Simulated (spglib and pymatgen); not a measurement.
Space group I-4 (No. 82); a = 11.9057 Å, b = 11.9057 Å, c = 5.4896 Å, α = 90.00°, β = 90.00°, γ = 90.00°

```json
[
 {"atom": "Na", "site": "8g", "symmetry": "1", "x": "0.1049", "y": "0.4106", "z": "0.0081"},
 {"atom": "Na", "site": "2a", "symmetry": "-4..", "x": "0.0000", "y": "0.0000", "z": "0.0000"},
 {"atom": "Sm", "site": "8g", "symmetry": "1", "x": "0.1166", "y": "0.1838", "z": "0.4800"},
 {"atom": "Si", "site": "8g", "symmetry": "1", "x": "0.2472", "y": "0.1025", "z": "0.0094"},
 {"atom": "O", "site": "8g", "symmetry": "1", "x": "0.1073", "y": "0.6146", "z": "0.0150"},
 {"atom": "O", "site": "8g", "symmetry": "1", "x": "0.1891", "y": "0.0475", "z": "0.7668"},
 {"atom": "O", "site": "8g", "symmetry": "1", "x": "0.2078", "y": "0.0352", "z": "0.2559"},
 {"atom": "O", "site": "8g", "symmetry": "1", "x": "0.2022", "y": "0.2327", "z": "0.0542"},
 {"atom": "F", "site": "2b", "symmetry": "-4..", "x": "0.0000", "y": "0.0000", "z": "0.5000"}
]
```

Q: Which lines does a powder of this crystal give with Cu Kα radiation (λ = 1.54184 Å)?

A: Simulated powder pattern, Cu Kα, λ = 1.54184 Å (kinematic, ideal powder, no thermal factors, no anomalous dispersion; the 30 strongest lines at most, above 1 %, up to 2θ = 90°):

| 2θ (°) | d (Å) | I/Imax (%) | hkl |
|---|---|---|---|
| 10.51 | 8.419 | 59 | (110) |
| 14.88 | 5.953 | 35 | (200) |
| 17.79 | 4.985 | 100 | (101) |
| 23.27 | 3.822 | 53 | (211)+(121) |
| 23.63 | 3.765 | 53 | (310)+(130) |
| 27.74 | 3.216 | 72 | (301) |
| 30.02 | 2.976 | 19 | (400) |
| 31.62 | 2.830 | 85 | (231)+(321) |
| 31.89 | 2.806 | 15 | (330) |
| 32.62 | 2.745 | 53 | (002) |
| 33.67 | 2.662 | 39 | (240)+(420) |
| 35.11 | 2.556 | 65 | (411)+(141) |
| 38.56 | 2.335 | 24 | (510)+(150) |
| 40.68 | 2.218 | 30 | (312)+(132) |
| 41.33 | 2.184 | 43 | (341)+(431) |
| 44.92 | 2.018 | 22 | (402) |
| 46.27 | 1.962 | 22 | (332) |
| 47.58 | 1.911 | 50 | (242)+(422) |
| 48.35 | 1.882 | 17 | (620)+(260) |
| 49.44 | 1.844 | 44 | (611)+(161) |
| 54.50 | 1.684 | 23 | (550)+(710) |
| 57.59 | 1.601 | 14 | (233)+(323) |
| 58.93 | 1.567 | 28 | (271)+(721) |
| 59.55 | 1.552 | 15 | (622)+(262) |
| 59.84 | 1.546 | 12 | (413)+(143) |
| 63.32 | 1.469 | 14 | (651)+(561) |
| 64.19 | 1.451 | 12 | (343)+(433) |
| 64.98 | 1.435 | 24 | (552)+(712) |
| 70.44 | 1.337 | 13 | (613)+(163) |
| 77.63 | 1.230 | 14 | (581)+(851) |

Structure: Materials Project mp-1192338, relaxed with DFT. Analysis: spglib and pymatgen, 0.01 Å.
